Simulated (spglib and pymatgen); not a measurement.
**Nd$_{2}$SO$_{6}$: a form to analyse**

```
CELL_PARAMETERS angstrom
     -2.07597     2.07597     7.32436
      2.07597    -2.07597     7.32436
      2.07597     2.07597    -7.32436
ATOMIC_POSITIONS crystal
  Nd 0.32712 0.32712 0.00000
  Nd 0.67288 0.67288 0.00000
  S  0.00000 0.00000 0.00000
  O  0.73917 0.14265 0.00000
  O  0.85735 0.85735 0.59652
  O  0.14265 0.73917 0.00000
  O  0.26083 0.26083 0.40348
  O  0.25000 0.75000 0.50000
  O  0.75000 0.25000 0.50000
```

Task: Compute the reciprocal basis b1, b2, b3 (a_i·b_j = 2π δ_ij).

Result: rows in 1/Å:
```
0.0000  1.5133  0.4289
1.5133  0.0000  0.4289
1.5133  1.5133  0.0000
```

Zone volume 1.965 Å⁻³.

Task: How many irreducible k-points remain of a Γ-centred 15×15×15 mesh, with time reversal?

Result: 288 of 3375.

Coordinates from mp-1078455 of the Materials Project (computed, not measured). (spglib and pymatgen; tolerance 0.01 Å.)
